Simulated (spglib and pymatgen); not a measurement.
```
CELL_PARAMETERS angstrom
      9.49823     0.00000     0.00000
      0.00000     5.64371     0.00000
      0.00000     0.00000     7.58931
ATOMIC_POSITIONS crystal
  Rb 0.81509 0.25000 0.84458
  Rb 0.18491 0.75000 0.15542
  Rb 0.68491 0.75000 0.34458
  Rb 0.31509 0.25000 0.65542
  Mn 0.94140 0.25000 0.30073
  Mn 0.05860 0.75000 0.69927
  Mn 0.55860 0.75000 0.80073
  Mn 0.44140 0.25000 0.19927
  O  0.08144 0.51847 0.81905
  O  0.91856 0.48153 0.18095
  O  0.41856 0.48153 0.31905
  O  0.58144 0.51847 0.68095
  O  0.58144 0.98153 0.68095
  O  0.41856 0.01847 0.31905
  O  0.91856 0.01847 0.18095
  O  0.08144 0.98153 0.81905
  O  0.32812 0.25000 0.04292
  O  0.67188 0.75000 0.95708
  O  0.17188 0.75000 0.54292
  O  0.82812 0.25000 0.45708
  O  0.59836 0.25000 0.12245
  O  0.40164 0.75000 0.87755
  O  0.90164 0.75000 0.62245
  O  0.09836 0.25000 0.37755
```

### Question
Convert this structure to an XYZ file.

### Answer

```xyz
24
Lattice="9.4982 0.0000 0.0000 0.0000 5.6437 0.0000 0.0000 0.0000 7.5893" Properties=species:S:1:pos:R:3 pbc="T T T"
Rb     7.7419     1.4109     6.4098
Rb     1.7563     4.2328     1.1795
Rb     6.5054     4.2328     2.6151
Rb     2.9928     1.4109     4.9742
Mn     8.9416     1.4109     2.2823
Mn     0.5566     4.2328     5.3070
Mn     5.3057     4.2328     6.0770
Mn     4.1925     1.4109     1.5123
O      0.7735     2.9261     6.2160
O      8.7247     2.7176     1.3733
O      3.9756     2.7176     2.4214
O      5.5227     2.9261     5.1679
O      5.5227     5.5395     5.1679
O      3.9756     0.1042     2.4214
O      8.7247     0.1042     1.3733
O      0.7735     5.5395     6.2160
O      3.1166     1.4109     0.3257
O      6.3817     4.2328     7.2636
O      1.6326     4.2328     4.1204
O      7.8657     1.4109     3.4689
O      5.6834     1.4109     0.9293
O      3.8149     4.2328     6.6600
O      8.5640     4.2328     4.7240
O      0.9342     1.4109     2.8653
```

The structure is the DFT-relaxed one (GGA, GGA+U or r2SCAN) of Materials Project entry mp-18301. Worked out with spglib and pymatgen to 0.01 Å.
